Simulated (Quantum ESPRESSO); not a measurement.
**Moments of SmAl2Zn2 from a parallel start**

Does SmAl2Zn2 keep a moment from a parallel start?

Calculated with Quantum ESPRESSO 7.5; PBE; plane waves with SSSP 1.3 efficiency PBE potentials, no spin-orbit coupling.

### 1. Set-up

It takes space group Fmmm (No. 69, orthorhombic). Conventional cell: a = 5.849 Å, b = 5.864 Å, c = 10.847 Å, α = 90.00°, β = 90.00°, γ = 90.00°. Nearest to Sm lie 8 Zn at 3.16 to 3.17 Å and 8 Al at 3.41 Å. Al has 4 Zn at 2.56 Å and 4 Al at 2.92 to 2.93 Å and 4 Sm at 3.41 Å nearest. Nearest to Zn lie 1 Zn at 2.40 Å and 4 Al at 2.56 Å and 4 Sm at 3.16 to 3.17 Å. Farther neighbours are not listed.

The cell comes from Materials Project 2023-11-01, a database of computed structures, and need not be the stable phase.

### 2. Run 1 (ferro +)

The signs are those of the starting moments on the seeded atoms, the atoms that are given a moment.

The input, pw.in:

```
&CONTROL
  calculation = 'scf'
  prefix = 'pwscf'
  outdir = './tmp'
  pseudo_dir = './pseudo'
  disk_io = 'nowf'
/
&SYSTEM
  ibrav = 0
  celldm(1) = 8
  nat = 5
  ntyp = 3
  ecutwfc = 50
  ecutrho = 400
  nbnd = 44
  occupations = 'smearing'
  smearing = 'fd'
  degauss = 0.00999582
  nspin = 2
  starting_magnetization(1) = 0.3125
  starting_magnetization(2) = 0
  starting_magnetization(3) = 0
/
&ELECTRONS
  conv_thr = 1d-08
  electron_maxstep = 150
  mixing_beta = 0.3
/
ATOMIC_SPECIES
Sm    150.3600 Sm.paw.z_16.atompaw.wentzcovitch.v1.2.upf
Al     26.9815 Al.pbe-n-kjpaw_psl.1.0.0.UPF
Zn     65.3800 Zn_pbe_v1.uspp.F.UPF
CELL_PARAMETERS alat
   0.0000000000000    0.6925904227803    1.2810939220024
   0.6908475292259    0.0000000000000    1.2810939220024
   0.6908475292259    0.6925904227803    0.0000000000000
ATOMIC_POSITIONS crystal
Sm      0.0000000000    0.0000000000    0.0000000000
Al      0.2500000000    0.2500000000    0.2500000000
Al      0.7500000000    0.7500000000    0.7500000000
Zn      0.6105442800    0.6105442800    0.3894557200
Zn      0.3894557200    0.3894557200    0.6105442800
K_POINTS automatic
8 8 8 0 0 0
```

Started as:

```sh
$ OMP_NUM_THREADS=1 mpirun -n 4 pw.x -nk 4 -in pw.in > pw.out
```

Output:

```text
Program PWSCF v.7.5 starts

     file Sm.paw.z_16.atompaw.wentzcovitch.v1.2.upf: wavefunction(s)  6S 0P 5D 0D 4F 0F renormalized
     file Al.pbe-n-kjpaw_psl.1.0.0.UPF: wavefunction(s)  3S 3P renormalized
     Message from routine setup:
     using ibrav=0 with symmetry is DISCOURAGED, use correct ibrav instead

     K-points division:     npool     =       4
     Subspace diagonalization in iterative solution of the eigenvalue problem:

     G-vector sticks info
     --------------------
     sticks:   dense  smooth     PW     G-vecs:    dense   smooth      PW
     Sum        2725    1373    411                84761    29983    4993

     Using Slab Decomposition

     bravais-lattice index     =            0
     lattice parameter (alat)  =       8.0000  a.u.
     unit-cell volume          =     627.6819 (a.u.)^3
     number of atoms/cell      =            5
     number of atomic types    =            3
     number of electrons       =        62.00
     number of Kohn-Sham states=           44
     kinetic-energy cutoff     =      50.0000  Ry
     charge density cutoff     =     400.0000  Ry
     scf convergence threshold =      1.0E-08
     mixing beta               =       0.3000
     number of iterations used =            8  plain     mixing
     Exchange-correlation= SLA  PW   PBE  PBE
                           (   1   4   3   4   0   0   0)

     celldm(1)=   8.000000  celldm(2)=   0.000000  celldm(3)=   0.000000
     celldm(4)=   0.000000  celldm(5)=   0.000000  celldm(6)=   0.000000

     crystal axes: (cart. coord. in units of alat)
               a(1) = (   0.000000   0.692590   1.281094 )
               a(2) = (   0.690848   0.000000   1.281094 )
               a(3) = (   0.690848   0.692590   0.000000 )

     reciprocal axes: (cart. coord. in units 2 pi/alat)
               b(1) = ( -0.723749  0.721927  0.390291 )
               b(2) = (  0.723749 -0.721927  0.390291 )
               b(3) = (  0.723749  0.721927 -0.390291 )

     PseudoPot. # 1 for Sm read from file:
     Sm.paw.z_16.atompaw.wentzcovitch.v1.2.upf
     Pseudo is Projector augmented-wave + core cor, Zval = 16.0
     Generated using ATOMPAW code
     Shape of augmentation charge: BESSEL
     Using radial grid of 1107 points,  8 beta functions with:
                l(1) =   0
                l(2) =   0
                l(3) =   1
                l(4) =   1
                l(5) =   2
                l(6) =   2
                l(7) =   3
                l(8) =   3
     Q(r) pseudized with 0 coefficients

     PseudoPot. # 2 for Al read from file:
     Al.pbe-n-kjpaw_psl.1.0.0.UPF
     Pseudo is Projector augmented-wave + core cor, Zval =  3.0
     Generated using "atomic" code by A. Dal Corso  v.5.1
     Shape of augmentation charge: PSQ
     Using radial grid of 1135 points,  6 beta functions with:
                l(1) =   0
                l(2) =   0
                l(3) =   1
                l(4) =   1
                l(5) =   2
                l(6) =   2
     Q(r) pseudized with 0 coefficients

     PseudoPot. # 3 for Zn read from file:
     Zn_pbe_v1.uspp.F.UPF
     Pseudo is Ultrasoft, Zval = 20.0
     Generated by new atomic code, or converted to UPF format
     Using radial grid of  943 points,  6 beta functions with:
                l(1) =   0
                l(2) =   0
                l(3) =   1
                l(4) =   1
                l(5) =   2
                l(6) =   2
     Q(r) pseudized with  8 coefficients,  rinner =    1.100   1.100   1.100
                                                       1.100   1.100

     atomic species   valence    mass     pseudopotential
     Sm               16.00   150.36000     Sm( 1.00)
     Al                3.00    26.98150     Al( 1.00)
     Zn               20.00    65.38000     Zn( 1.00)

     Starting magnetic structure
     atomic species   magnetization
     Sm              0.312
     Al              0.000
     Zn              0.000

      8 Sym. Ops., with inversion, found

   Cartesian axes

     site n.     atom                  positions (alat units)
         1        Sm     tau(   1) = (   0.0000000   0.0000000   0.0000000  )
         2        Al     tau(   2) = (   0.3454238   0.3462952   0.6405470  )
         3        Al     tau(   3) = (   1.0362713   1.0388856   1.9216409  )
         4        Zn     tau(   4) = (   0.6908475   0.6925904   1.5643291  )
         5        Zn     tau(   5) = (   0.6908475   0.6925904   0.9978587  )

     number of k points=    95  Fermi-Dirac smearing, width (Ry)=  0.0100
                       cart. coord. in units 2pi/alat
        k(    1) = (   0.0000000   0.0000000   0.0000000), wk =   0.0019531
        k(    2) = (   0.0904686   0.0902409  -0.0487864), wk =   0.0156250
        k(    3) = (   0.1809372   0.1804818  -0.0975729), wk =   0.0156250
        k(    4) = (   0.2714058   0.2707228  -0.1463593), wk =   0.0156250
        k(    5) = (  -0.3618743  -0.3609637   0.1951457), wk =   0.0078125
        [... 90 further k-points ...]

     Dense  grid:    84761 G-vectors     FFT dimensions: (  75,  75,  50)

     Smooth grid:    29983 G-vectors     FFT dimensions: (  54,  54,  36)

     Generating pointlists ...
     new r_m :   0.3080 (alat units)  2.4640 (a.u.) for type    1
     new r_m :   0.2499 (alat units)  1.9989 (a.u.) for type    2
     new r_m :   0.2337 (alat units)  1.8694 (a.u.) for type    3

     Initial potential from superposition of free atoms

     starting charge      61.9895, renormalised to      62.0000
     Starting wfcs are   66 randomized atomic wfcs
     Checking if some PAW data can be deallocated...

     Self-consistent Calculation

     iteration #  1     ecut=    50.00 Ry     beta= 0.30
     Davidson diagonalization with overlap
     ethr =  1.00E-02,  avg # of iterations =  3.3

     total energy              =   -1604.14916409 Ry
     estimated scf accuracy    <       4.50408481 Ry

     total magnetization       =     6.71 Bohr mag/cell
     absolute magnetization    =     6.71 Bohr mag/cell

     iteration #  2     ecut=    50.00 Ry     beta= 0.30
     Davidson diagonalization with overlap
     ethr =  7.26E-03,  avg # of iterations =  6.2

     total energy              =   -1606.02150028 Ry
     estimated scf accuracy    <      27.01641987 Ry

     total magnetization       =     0.57 Bohr mag/cell
     absolute magnetization    =     0.59 Bohr mag/cell

     iteration #  3     ecut=    50.00 Ry     beta= 0.30
     Davidson diagonalization with overlap
     ethr =  7.26E-03,  avg # of iterations =  3.9

     total energy              =   -1606.16906915 Ry
     estimated scf accuracy    <       2.78463493 Ry

     total magnetization       =     3.91 Bohr mag/cell
     absolute magnetization    =     4.01 Bohr mag/cell

     [... further iterations left out ...]

     iteration # 16     ecut=    50.00 Ry     beta= 0.30
     Davidson diagonalization with overlap
     ethr =  9.11E-10,  avg # of iterations =  2.0

     total energy              =   -1606.57697503 Ry
     estimated scf accuracy    <       0.00000023 Ry

     total magnetization       =     5.75 Bohr mag/cell
     absolute magnetization    =     5.86 Bohr mag/cell

     iteration # 17     ecut=    50.00 Ry     beta= 0.30
     Davidson diagonalization with overlap
     ethr =  3.78E-10,  avg # of iterations =  4.1

     total energy              =   -1606.57698645 Ry
     estimated scf accuracy    <       0.00000060 Ry

     total magnetization       =     5.75 Bohr mag/cell
     absolute magnetization    =     5.86 Bohr mag/cell

     iteration # 18     ecut=    50.00 Ry     beta= 0.30
     Davidson diagonalization with overlap
     ethr =  3.78E-10,  avg # of iterations =  2.0

     total energy              =   -1606.57698681 Ry
     estimated scf accuracy    <       0.00000003 Ry

     total magnetization       =     5.75 Bohr mag/cell
     absolute magnetization    =     5.86 Bohr mag/cell

     iteration # 19     ecut=    50.00 Ry     beta= 0.30
     Davidson diagonalization with overlap
     ethr =  4.24E-11,  avg # of iterations =  3.2

     Magnetic moment per site  (integrated on atomic sphere of radius R)
     atom   1 (R=0.308)  charge= 13.8574  magn=  5.5346
     atom   2 (R=0.250)  charge=  1.2439  magn= -0.0070
     atom   3 (R=0.250)  charge=  1.2439  magn= -0.0070
     atom   4 (R=0.234)  charge= 18.3298  magn= -0.0025
     atom   5 (R=0.234)  charge= 18.3298  magn= -0.0025

     End of self-consistent calculation

     Number of k-points >= 100: set verbosity='high' to print the bands.

     the Fermi energy is    11.1794 ev

!    total energy              =   -1606.57698687 Ry
     estimated scf accuracy    <          5.8E-09 Ry
     smearing contrib. (-TS)   =      -0.03677897 Ry
     internal energy E=F+TS    =   -1606.54020790 Ry

     The total energy is F=E-TS. E is the sum of the following terms:
     one-electron contribution =    -970.30728251 Ry
     hartree contribution      =     513.94649131 Ry
     xc contribution           =    -108.38798180 Ry
     ewald contribution        =    -523.51308655 Ry
     one-center paw contrib.   =    -518.27834834 Ry

     total magnetization       =     5.75 Bohr mag/cell
     absolute magnetization    =     5.86 Bohr mag/cell

     convergence has been achieved in  19 iterations

=------------------------------------------------------------------------------=
   JOB DONE.
=------------------------------------------------------------------------------=
```

Run time: 3.3 min. Hardware: 4 MPI ranks of Intel Xeon 6975P-C (Granite Rapids), shared host; peak memory 1.7 GiB; 13 min of CPU time.

Spin moment in the atom's sphere by atom:

```csv
atom,spin moment in the atom's sphere (μB)
Sm1,5.53
Al2,-0.01
Al3,-0.01
Zn4,0.00
Zn5,0.00
```

This step gave:

```
smearing term TS       : 0.5004 eV
magnetization          : 5.749 μB
absolute magnetization : 5.863 μB
final state            : ferromagnetic
```

### 3. Start 2: no spin polarisation

Edit pw.in of step 2 so:

```diff
@@ -14,3 +14,3 @@
   ecutrho = 400
-  nbnd = 44
+  nbnd = 41
   occupations = 'smearing'
@@ -18,6 +18,2 @@
   degauss = 0.00999582
-  nspin = 2
-  starting_magnetization(1) = 0.3125
-  starting_magnetization(2) = 0
-  starting_magnetization(3) = 0
 /
```

Output:

```text
[banner, memory and clock lines left out]
Program PWSCF v.7.5 starts

     file Sm.paw.z_16.atompaw.wentzcovitch.v1.2.upf: wavefunction(s)  6S 0P 5D 0D 4F 0F renormalized
     file Al.pbe-n-kjpaw_psl.1.0.0.UPF: wavefunction(s)  3S 3P renormalized
     Message from routine setup:
     using ibrav=0 with symmetry is DISCOURAGED, use correct ibrav instead

     bravais-lattice index     =            0
     lattice parameter (alat)  =       8.0000  a.u.
     unit-cell volume          =     627.6819 (a.u.)^3
     number of atoms/cell      =            5
     number of atomic types    =            3
     number of electrons       =        62.00
     number of Kohn-Sham states=           41
     kinetic-energy cutoff     =      50.0000  Ry
     charge density cutoff     =     400.0000  Ry
     scf convergence threshold =      1.0E-08
     mixing beta               =       0.3000
     number of iterations used =            8  plain     mixing
     Exchange-correlation= SLA  PW   PBE  PBE
                           (   1   4   3   4   0   0   0)

     celldm(1)=   8.000000  celldm(2)=   0.000000  celldm(3)=   0.000000
     celldm(4)=   0.000000  celldm(5)=   0.000000  celldm(6)=   0.000000

     crystal axes: (cart. coord. in units of alat)
               a(1) = (   0.000000   0.692590   1.281094 )
               a(2) = (   0.690848   0.000000   1.281094 )
               a(3) = (   0.690848   0.692590   0.000000 )

     reciprocal axes: (cart. coord. in units 2 pi/alat)
               b(1) = ( -0.723749  0.721927  0.390291 )
               b(2) = (  0.723749 -0.721927  0.390291 )
               b(3) = (  0.723749  0.721927 -0.390291 )

     PseudoPot. # 1 for Sm read from file:
     Sm.paw.z_16.atompaw.wentzcovitch.v1.2.upf
     Pseudo is Projector augmented-wave + core cor, Zval = 16.0

     PseudoPot. # 2 for Al read from file:
     Al.pbe-n-kjpaw_psl.1.0.0.UPF
     Pseudo is Projector augmented-wave + core cor, Zval =  3.0

     PseudoPot. # 3 for Zn read from file:
     Zn_pbe_v1.uspp.F.UPF
     Pseudo is Ultrasoft, Zval = 20.0

     atomic species   valence    mass     pseudopotential
     Sm               16.00   150.36000     Sm( 1.00)
     Al                3.00    26.98150     Al( 1.00)
     Zn               20.00    65.38000     Zn( 1.00)

      8 Sym. Ops., with inversion, found

   Cartesian axes

     site n.     atom                  positions (alat units)
         1        Sm     tau(   1) = (   0.0000000   0.0000000   0.0000000  )
         2        Al     tau(   2) = (   0.3454238   0.3462952   0.6405470  )
         3        Al     tau(   3) = (   1.0362713   1.0388856   1.9216409  )
         4        Zn     tau(   4) = (   0.6908475   0.6925904   1.5643291  )
         5        Zn     tau(   5) = (   0.6908475   0.6925904   0.9978587  )

     number of k points=    95  Fermi-Dirac smearing, width (Ry)=  0.0100
                       cart. coord. in units 2pi/alat
        k(    1) = (   0.0000000   0.0000000   0.0000000), wk =   0.0039062
        k(    2) = (   0.0904686   0.0902409  -0.0487864), wk =   0.0312500
        k(    3) = (   0.1809372   0.1804818  -0.0975729), wk =   0.0312500
        k(    4) = (   0.2714058   0.2707228  -0.1463593), wk =   0.0312500
        k(    5) = (  -0.3618743  -0.3609637   0.1951457), wk =   0.0156250
        [... 90 further k-points ...]

     Dense  grid:    84761 G-vectors     FFT dimensions: (  75,  75,  50)

     Smooth grid:    29983 G-vectors     FFT dimensions: (  54,  54,  36)

     Initial potential from superposition of free atoms

     starting charge      61.9895, renormalised to      62.0000
     Starting wfcs are   66 randomized atomic wfcs
     Checking if some PAW data can be deallocated...

     Self-consistent Calculation

     iteration #  1     ecut=    50.00 Ry     beta= 0.30
     Davidson diagonalization with overlap
     ethr =  1.00E-02,  avg # of iterations =  2.3

     total energy              =   -1600.29997132 Ry
     estimated scf accuracy    <       9.78406908 Ry

     iteration #  2     ecut=    50.00 Ry     beta= 0.30
     Davidson diagonalization with overlap
     ethr =  1.00E-02,  avg # of iterations =  6.4

     total energy              =   -1607.83091374 Ry
     estimated scf accuracy    <      35.51362359 Ry

     [... further iterations left out ...]

     iteration # 23     ecut=    50.00 Ry     beta= 0.30
     Davidson diagonalization with overlap
     ethr =  7.92E-11,  avg # of iterations =  5.0

     total energy              =   -1606.26896893 Ry
     estimated scf accuracy    <       0.00000002 Ry

     iteration # 24     ecut=    50.00 Ry     beta= 0.30
     Davidson diagonalization with overlap
     ethr =  3.03E-11,  avg # of iterations =  2.0

     End of self-consistent calculation

     [... lines left out ...]
     the Fermi energy is    11.2233 ev

!    total energy              =   -1606.26896893 Ry
     estimated scf accuracy    <          3.4E-09 Ry
     smearing contrib. (-TS)   =      -0.09046026 Ry
     internal energy E=F+TS    =   -1606.17850867 Ry

     The total energy is F=E-TS. E is the sum of the following terms:
     one-electron contribution =    -969.74635423 Ry
     hartree contribution      =     513.42717628 Ry
     xc contribution           =    -107.55962528 Ry
     ewald contribution        =    -523.51308655 Ry
     one-center paw contrib.   =    -518.78661888 Ry

     convergence has been achieved in  24 iterations
```

It took 2.1 min on 4 MPI ranks; peak memory 1.4 GiB; 8.2 min of CPU time.

This step gave:

```
smearing term TS : 1.231 eV
final state      : non-magnetic (no spin polarisation)
```

### 4. The states side by side

An order is kept where moments of 0.15 μB or more survive with the typed signs; meshes match where a doubled cell samples the same k points as the first cell.

Orders:

```csv
start,final state,typed order kept,energy over the lowest (meV a seeded atom),largest site moment (μB),net moment (μB a cell of the first run),mesh matched,CPU time (s)
ferro +,ferromagnetic,yes,0,5.535,5.749,yes,796.7
no spin polarisation,non-magnetic,-,4191,0,0,yes,493.5
```

### 5. What came out

| Quantity | Value |
| --- | --- |
| state found | ferromagnetic (from ferro +) |
| largest site moment | 5.53 μB |
| state without moments | 4191 meV a seeded atom higher |

In words: No opposed start was run, so this says nothing of the order that the crystal takes. Open 4f shells have many stationary orbital fillings, so the state need not be the lowest, and spin-only moments miss the orbital part. Without a U the 4f states are treated as itinerant, which they seldom are. Energies are free energies at an electronic temperature of 1580 K, which lowers moments and differences where the moments are itinerant.

[Logs and program files are shortened in this print: banners, set-up blocks, solver, clock and traceback lines can be left out without a mark of their own.]

[Logs are printed without paths, hosts, clocks, repeated set-up lines and the standing remarks that a program may print on its own settings, such as how far it seeks lower states.]

[Hosts, paths, dates, database ids (printed as entryN), source tags and the programs' standing remarks are cut or masked in the printed files.]

[Where a cell is said to come from a database of computed structures, the database is the Materials Project.]
